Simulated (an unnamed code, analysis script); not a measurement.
# CaIrO3: spin spirals and exchange, part 2 of 2

Aim: the energy of CaIrO3 as its moments wind into spirals of wavevector q.

unnamed code; PBE with U = 2 eV on Ir d, PAW set soft_2.

So far. Step 3 (Collinear start 2: antiferro +-): It ends antiferromagnetic, with 0.366 μB on the largest site. Step 5 (Mesh refined): The run ends antiferromagnetic, with a net moment of 0 μB a cell.

### 6. q = (0, 0, 0)

Level of this step: unnamed-code DFT, spin spiral by the generalised Bloch theorem, no spin-orbit coupling; PBE+U, PAW default (unnamed code).

The reference is the same input at q = 0, so that basis and exchange-correlation form match those at other q. Every q is chosen so that q/2 is a mesh vector: every spiral then samples the k-points of q = 0, and much mesh noise cancels.

input.yaml reads:

```yaml
crystal:
  lattice:
    - [1.5733, -4.9345, 0.0]
    - [1.5733, 4.9345, 0.0]
    - [0.0, 0.0, 7.3019]
  atoms:
    - { symbol: Ca, position: [0.2498, 0.7502, 0.25] }
    - { symbol: Ca, position: [0.7502, 0.2498, 0.75] }
    - { symbol: Ir, position: [0.0, 0.0, 0.0], spin: 0.37, spin_axis: [1.0, 0.0, 0.0] }
    - { symbol: Ir, position: [0.0, 0.0, 0.5], spin: 0.37, spin_axis: [-1.0, 0.0, 0.0] }
    - { symbol: O, position: [0.9244, 0.0756, 0.25] }
    - { symbol: O, position: [0.0756, 0.9244, 0.75] }
    - { symbol: O, position: [0.6276, 0.3724, 0.4495] }
    - { symbol: O, position: [0.3724, 0.6276, 0.9495] }
    - { symbol: O, position: [0.3724, 0.6276, 0.5505] }
    - { symbol: O, position: [0.6276, 0.3724, 0.0505] }
kpoints:
  mp_grid: { grid: [12, 12, 4] }
hamiltonian:
  xc: pbe
  hubbard: { sites: [{ species: Ir, l: d, u_eff: 2.0 }] }
scf:
  occupations: { method: fermi_dirac, width: 0.05 }
  max_iter: 120
  convergence: { dr2_threshold: 1.0e-08 }
basis:
  ecutwfc: 420.0
magnetization:
  noncollinear: true
  spin_spiral: { q: [0.0, 0.0, 0.0] }
  spin_locking: { lock_directions: true }
checkpoint:
  read: start
```

Command:

```
$ dft run input.yaml --threads 4 --pin off --max-ram 16384MiB --backend cpu --events-out ev --progress --plain --runs-dir out
```

Numbers of over 12 decimals in the logs are rounded to 6 here.

What it wrote:

```text
Warning: magnetization.spin_spiral: disabling space-group detection — beside a Hubbard shell, its report or a lock it is not worked out which of the operations that keep the spiral keep those too, and one that does not would average them into another order's, and files of the run's orbitals state none, so no spatial operation reduces the k-mesh or symmetrises the density; of a planar spiral with no Hubbard correction or report and no files of its own orbitals, on a mesh that holds points beside their negatives, k and −k, whose spinors are each other's conjugates with the components exchanged, are solved as one point, and the moment along z is held at nought; [rest of the remark cut]
Warning: checkpoint.read: spin treatment differs: saved collinear, current noncollinear; the saved charge density seeds this run and the saved magnetisation is carried along the axis that this deck's starting moments share; the saved density holds an absolute magnetisation of 1.5e0 μB; saved orbitals are not carried; the saved PAW projector densities are carried along that axis; the saved DFT+U occupations are carried along that axis
Warning: checkpoint.read: magnetization.spin_spiral differs: saved none, current q = [0, 0, 0]; the saved state is no spin spiral's: the SCF starts from none of its orbitals and from its density, each atom's moment turned about z as a whole to its place on this deck's spiral. A spiral's own state at q: [0, 0, 0] serves better
[...]
Crystal: 10 atoms, lattice volume = 113.376 Å³
Basis set: ecut = 420 eV, 2201 PW (Γ)
Bands: 110, of which v1, the nominal top of the filled ones, is band 90 counted from 1 (89 counted from 0)
Symmetry: 1 space group operations
k-points: 576
Spin spiral: q = (0, 0, 0) of the reciprocal vectors; moments are told in the frame that turns with it, a site's in that at the site
[...]
SCF iter   1: F=-30907.936364 eV  HF=-30907.936345 eV  |F-HF|=1.87e-5  |Δ(HF+E_count)|=         —  Δρ=2.83e-4  dr2=1.56e-5  dr2_m=2.08e-5  ethr=1.05e-7  |M|=3.02e-7 ∫|m|=1.46e0 μB  |m|>n=0.0e0 m-floor=0.0e0 τ_xc=8.0e-8 mc-row=0.0e0  β_m=0.30  ⟨swp⟩=4.3  Hψ=427463  notcnv=0  defer=16
[...]
spin=Noncollinear: Kerker preconditioning applied to the charge; magnetization (m_x, m_y, m_z) channels mix plain (no charge-response kernel on spin).
SCF iter   2: F=-30907.936377 eV  HF=-30907.936360 eV  |F-HF|=1.77e-5  |Δ(HF+E_count)|=   1.46e-5  Δρ=2.53e-4  dr2=1.01e-5  dr2_m=1.67e-5  ethr=1.73e-8  |M|=3.09e-7 ∫|m|=1.46e0 μB  |m|>n=0.0e0 m-floor=0.0e0 τ_xc=4.5e-8 mc-row=0.0e0  β_m=0.47  ⟨swp⟩=1.6  Hψ=64891  notcnv=0  defer=15
[...]
SCF iter   8: F=-30907.936423 eV  HF=-30907.936423 eV  |F-HF|=1.55e-9  |Δ(HF+E_count)|=   6.89e-9  Δρ=1.02e-6  dr2=3.54e-9  dr2_m=2.19e-11  ethr=1.11e-11  |M|=6.33e-7 ∫|m|=1.45e0 μB  |m|>n=0.0e0 m-floor=0.0e0 τ_xc=1.6e-9 mc-row=0.0e0  ⟨swp⟩=1.0  Hψ=150331  notcnv=0
SCF 1 converged in 8 iterations: F = -30907.936423 eV  dr2 = 3.54e-9
[...]
SCF converged after 8 iterations
Stability not checked: this state was not tested for a lower state beside it, because a magnetisation constraint still acts at the end of the SCF (magnetization_constraint; see scf.lower_state_search)
Magnetization: |M| = 0.0000 μB,  M = (-0.0000, +0.0000, -0.0000) μB
Absolute magnetization: 1.4586 μB (∫|m|, with the PAW one-centre terms)
  site 0: m = (-0.0000, -0.0000, +0.0000) μB, |m| = 0.0000 μB  (R = 0.96 Å)
  site 1: m = (-0.0000, -0.0000, +0.0000) μB, |m| = 0.0000 μB  (R = 0.96 Å)
  site 2: m = (+0.3659, -0.0000, +0.0000) μB, |m| = 0.3659 μB  (R = 0.81 Å)
  site 3: m = (-0.3659, +0.0000, +0.0000) μB, |m| = 0.3659 μB  (R = 0.81 Å)
  site 4: m = (-0.0000, -0.0000, -0.0000) μB, |m| = 0.0000 μB  (R = 0.81 Å)
  site 5: m = (-0.0000, +0.0000, -0.0000) μB, |m| = 0.0000 μB  (R = 0.81 Å)
  site 6: m = (-0.0663, -0.0000, -0.0000) μB, |m| = 0.0663 μB  (R = 0.85 Å)
  site 7: m = (+0.0663, +0.0000, -0.0000) μB, |m| = 0.0663 μB  (R = 0.85 Å)
  site 8: m = (-0.0663, -0.0000, -0.0000) μB, |m| = 0.0663 μB  (R = 0.85 Å)
  site 9: m = (+0.0663, +0.0000, -0.0000) μB, |m| = 0.0663 μB  (R = 0.85 Å)
--- Magnetisation constraints (ε_frz = 1.0e-4 eV) ---
  site  kind           target                            achieved (μB)             |Δ|max (μB)  g (eV/μB)                   λ_eff  esc  ok   flags
  2     per_site_axis  ê (+1.000, +0.000, +0.000) ≥0.00  (+0.366, -0.000, +0.000)  4.60e-9      (+0.0e0, -5.2e-9, +9.2e-9)  1.000  0    yes
  3     per_site_axis  ê (-1.000, +0.000, +0.000) ≥0.00  (-0.366, +0.000, +0.000)  2.34e-9      (+0.0e0, +4.6e-9, +4.7e-9)  1.000  0    yes
Free energy (F): -30907.936423 eV
[...]
Internal energy: -30907.913827 eV  (E = F + TS)
E sigma→0 (E₀):  -30907.925125 eV
Entropy (-TS):   -0.022595 eV (-2.260 meV/atom)
Fermi energy:    12.612504 eV
[...]
```

Wall time 12 min (4 threads of Arm Neoverse V2, shared host); peak memory 13 GiB.

The largest moment is 0.366 μB, against 0.371 μB in the collinear run.

### 7. q = (0, 0, -0.5)

Only q changes. The cell stays that of the crystal, since the generalised Bloch theorem carries the rotation from cell to cell.

Edit input.yaml of step 6 so:

```diff
@@ -29,3 +29,3 @@
   noncollinear: true
-  spin_spiral: { q: [0.0, 0.0, 0.0] }
+  spin_spiral: { q: [0.0, 0.0, -0.5] }
   spin_locking: { lock_directions: true }
```

What it wrote:

```text
[...]
Crystal: 10 atoms, lattice volume = 113.376 Å³
Basis set: ecut = 420 eV, 2201 PW (Γ)
Bands: 110, of which v1, the nominal top of the filled ones, is band 90 counted from 1 (89 counted from 0)
Symmetry: 1 space group operations
k-points: 576
[...]
SCF iter  10: F=-30907.960789 eV  HF=-30907.960789 eV  |F-HF|=5.28e-10  |Δ(HF+E_count)|=   3.43e-9  Δρ=1.01e-6  dr2=1.48e-9  dr2_m=5.38e-11  ethr=1.11e-11  |M|=8.46e-7 ∫|m|=1.76e0 μB  |m|>n=0.0e0 m-floor=0.0e0 τ_xc=5.3e-3 mc-row=0.0e0  ⟨swp⟩=2.0  Hψ=117615  notcnv=0
SCF 1 converged in 10 iterations: F = -30907.960789 eV  dr2 = 1.48e-9
[...]
SCF converged after 10 iterations
[...]
Magnetization: |M| = 0.0000 μB,  M = (-0.0000, -0.0000, -0.0000) μB
Absolute magnetization: 1.7674 μB (∫|m|, with the PAW one-centre terms)
  site 0: m = (+0.0000, +0.0036, +0.0000) μB, |m| = 0.0036 μB  (R = 0.96 Å)
  site 1: m = (+0.0000, -0.0036, +0.0000) μB, |m| = 0.0036 μB  (R = 0.96 Å)
  site 2: m = (+0.3812, -0.0000, -0.0000) μB, |m| = 0.3812 μB  (R = 0.81 Å)
  site 3: m = (-0.3812, -0.0000, -0.0000) μB, |m| = 0.3812 μB  (R = 0.81 Å)
  site 4: m = (-0.0000, +0.1081, -0.0000) μB, |m| = 0.1081 μB  (R = 0.81 Å)
  site 5: m = (-0.0000, -0.1081, -0.0000) μB, |m| = 0.1081 μB  (R = 0.81 Å)
  site 6: m = (-0.0808, +0.0159, -0.0000) μB, |m| = 0.0823 μB  (R = 0.85 Å)
  site 7: m = (+0.0808, -0.0159, -0.0000) μB, |m| = 0.0823 μB  (R = 0.85 Å)
  site 8: m = (-0.0808, -0.0159, -0.0000) μB, |m| = 0.0823 μB  (R = 0.85 Å)
  site 9: m = (+0.0808, +0.0159, -0.0000) μB, |m| = 0.0823 μB  (R = 0.85 Å)
--- Magnetisation constraints (ε_frz = 1.0e-4 eV) ---
[...]
2     per_site_axis  ê (+1.000, +0.000, +0.000) ≥0.00  (+0.381, -0.000, -0.000)  2.59e-8      (+0.0e0, -5.2e-8, -4.9e-8)  1.000  0    yes
  3     per_site_axis  ê (-1.000, +0.000, +0.000) ≥0.00  (-0.381, -0.000, -0.000)  9.24e-9      (+0.0e0, -1.1e-8, -1.8e-8)  1.000  0    yes
Free energy (F): -30907.960789 eV
[...]
Internal energy: -30907.939606 eV  (E = F + TS)
E sigma→0 (E₀):  -30907.950197 eV
Entropy (-TS):   -0.021183 eV (-2.118 meV/atom)
Fermi energy:    12.577495 eV
[...]
```

The job ended after 13 min (4 threads; peak memory 14 GiB).

The energy of the cell lies 24.4 meV below that at q = 0, and the largest moment is 0.381 μB against 0.366 μB.

### 8. q = (0.167, 0.167, 0)

Edit input.yaml of step 7 so:

```diff
@@ -29,3 +29,3 @@
   noncollinear: true
-  spin_spiral: { q: [0.0, 0.0, -0.5] }
+  spin_spiral: { q: [0.16666667, 0.16666667, 0.0] }
   spin_locking: { lock_directions: true }
```

What it wrote:

```text
[...]
Crystal: 10 atoms, lattice volume = 113.376 Å³
Basis set: ecut = 420 eV, 2201 PW (Γ)
Bands: 110, of which v1, the nominal top of the filled ones, is band 90 counted from 1 (89 counted from 0)
Symmetry: 1 space group operations
k-points: 576
[...]
3     per_site_axis  ê (-1.000, +0.000, +0.000) ≥0.00  (-0.380, -0.000, -0.000)  1.69e-9      (+0.0e0, -3.4e-9, -2.1e-9)  1.000  0    yes
Free energy (F): -30907.949904 eV
[...]
Internal energy: -30907.937134 eV  (E = F + TS)
E sigma→0 (E₀):  -30907.943519 eV
Entropy (-TS):   -0.012769 eV (-1.277 meV/atom)
Fermi energy:    12.622893 eV
[...]
[key lines of the parts left out:]
SCF converged after 10 iterations
Magnetization: |M| = 0.0000 μB,  M = (-0.0000, -0.0000, +0.0000) μB
```

It took 13 min on 4 threads; peak memory 14 GiB; 51 min of CPU time.

The energy of the cell lies 13.5 meV below that at q = 0, and the largest moment is 0.380 μB against 0.366 μB.

### 9. q = (0.5, -0.5, 0)

Edit input.yaml of step 8 so:

```diff
@@ -29,3 +29,3 @@
   noncollinear: true
-  spin_spiral: { q: [0.16666667, 0.16666667, 0.0] }
+  spin_spiral: { q: [0.5, -0.5, 0.0] }
   spin_locking: { lock_directions: true }
```

What it wrote:

```text
[...]
Crystal: 10 atoms, lattice volume = 113.376 Å³
Basis set: ecut = 420 eV, 2201 PW (Γ)
Bands: 110, of which v1, the nominal top of the filled ones, is band 90 counted from 1 (89 counted from 0)
Symmetry: 1 space group operations
k-points: 576
[...]
3     per_site_axis  ê (-1.000, +0.000, +0.000) ≥0.00  (-0.365, -0.000, -0.000)  1.28e-8      (+0.0e0, -5.9e-9, -2.6e-8)  1.000  0    yes
Free energy (F): -30907.935302 eV
[...]
Internal energy: -30907.912582 eV  (E = F + TS)
E sigma→0 (E₀):  -30907.923942 eV
Entropy (-TS):   -0.022720 eV (-2.272 meV/atom)
Fermi energy:    12.611301 eV
[...]
[key lines of the parts left out:]
SCF converged after 9 iterations
Magnetization: |M| = 0.0000 μB,  M = (-0.0000, +0.0000, -0.0000) μB
```

Wall time 14 min (4 threads); peak memory 14 GiB.

The energy of the cell lies 1.12 meV above that at q = 0, and the largest moment is 0.365 μB against 0.366 μB.

### 10. q = (0.667, -0.333, 0)

Edit input.yaml of step 9 so:

```diff
@@ -29,3 +29,3 @@
   noncollinear: true
-  spin_spiral: { q: [0.5, -0.5, 0.0] }
+  spin_spiral: { q: [0.66666667, -0.33333333, 0.0] }
   spin_locking: { lock_directions: true }
```

What it wrote:

```text
[...]
Crystal: 10 atoms, lattice volume = 113.376 Å³
Basis set: ecut = 420 eV, 2201 PW (Γ)
Bands: 110, of which v1, the nominal top of the filled ones, is band 90 counted from 1 (89 counted from 0)
Symmetry: 1 space group operations
k-points: 576
[...]
3     per_site_axis  ê (-1.000, +0.000, +0.000) ≥0.00  (-0.381, -0.000, -0.000)  1.75e-9      (+0.0e0, -1.7e-9, -3.5e-9)  1.000  0    yes
Free energy (F): -30907.950410 eV
[...]
Internal energy: -30907.937601 eV  (E = F + TS)
E sigma→0 (E₀):  -30907.944006 eV
Entropy (-TS):   -0.012810 eV (-1.281 meV/atom)
Fermi energy:    12.622628 eV
[...]
[key lines of the parts left out:]
SCF converged after 13 iterations
Magnetization: |M| = 0.0000 μB,  M = (-0.0000, -0.0000, +0.0000) μB
```

The job ended after 19 min (4 threads; peak memory 14 GiB).

The energy of the cell lies 14.0 meV below that at q = 0, and the largest moment is 0.381 μB against 0.366 μB.

The other 1 runs of this kind were made alike; their results stand in the table below.

### 11. Side runs that gave no result

| changed | outcome |
| --- | --- |
| none (memory cap of the command) | refused or stopped by the program |
| accuracy; basis.ecutrho_ratio | cut off at the time limit |
| scf.mixing | refused or stopped by the program |

### 12. Analysis

```csv
q (reciprocal lattice),path length (1/Å),E(q) − E(0) (meV a magnetic atom),|m| Ir no. 3 (μB),|m| Ir no. 4 (μB)
"(0, 0, 0)",0.000,0.00,0.37,0.37
"(0.167, 0.167, 0)",0.666,-6.74,0.38,0.38
"(0.333, 0.333, 0)",1.331,-6.99,0.38,0.38
"(0.667, -0.333, 0)",2.252,-6.99,0.38,0.38
"(0.5, -0.5, 0)",2.918,0.56,0.37,0.37
"(0, 0, 0)",3.555,0.00,0.37,0.37
"(0, 0, -0.5)",3.985,-12.18,0.38,0.38
```

### 13. What came out

```
lowest point of the path : q = (0, 0, -0.5), -12.2 meV a magnetic atom from q = 0
highest point            : 0.560 meV a magnetic atom
```

**Reading.** The state at q = (0, 0, -0.5) lies 12.2 meV a magnetic atom below the antiferromagnetic start, so that start is not the lowest state. The moments change by at most 5 % from their size at q = 0, so they are nearly rigid. No spin model is given, since this treatment keeps to cells with one magnetic atom. States with other phases between the sublattices can lie lower than any point of this path. The 6 spiral runs took 85 min of wall time, added up. The state has partly filled levels, and there a U can create or enlarge moments. The mesh is modest for this system and can leave errors of some meV. Energies are free energies at a smearing of 0.05 eV, and with partly filled levels differences shift, at times strongly, as the smearing goes to zero.

[Logs and program files are shortened in this print: banners, set-up blocks, solver, clock and traceback lines can be left out without a mark of their own.]

[Logs are printed without paths, hosts, clocks, repeated set-up lines and the standing remarks that a program may print on its own settings, such as how far it seeks lower states.]

[Hosts, paths, dates, database ids (printed as entryN), source tags and the programs' standing remarks are cut or masked in the printed files.]
